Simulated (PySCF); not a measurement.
Gas-phase reaction: 2 C2F6 + 5 CH4 + C3H4 (propyne) ⇌ 6 CH3CHF2

Energies from PySCF (xtb for GFN2), thermal terms from the rigid-rotor harmonic-oscillator model, ideal gas at 1 bar. † marks an energy on the PBE0/def2-TZVP geometry and frequencies; other levels use their own. MP2 freezes the core. All species are closed-shell singlets. MP2 isn't extrapolated to the basis-set limit.

| level | ΔH°(298 K), kJ |
|---|---|
| BLYP/def2-TZVP† | ? |
| GFN2-xTB | -370 |
| HF/def2-TZVP† | ? |
| M06-2X/def2-TZVP† | ? |
| MP2/def2-SVP† | -95 |
| MP2/def2-TZVPP† | -139 |
| PBE/def2-TZVP† | -157 |
| r2SCAN/def2-TZVP† | ? |

Question: Fill in the missing entries.

Answer: 
- BLYP/def2-TZVP†, ΔH°(298 K), kJ: -126
- HF/def2-TZVP†, ΔH°(298 K), kJ: -134
- M06-2X/def2-TZVP†, ΔH°(298 K), kJ: -153
- r2SCAN/def2-TZVP†, ΔH°(298 K), kJ: -140
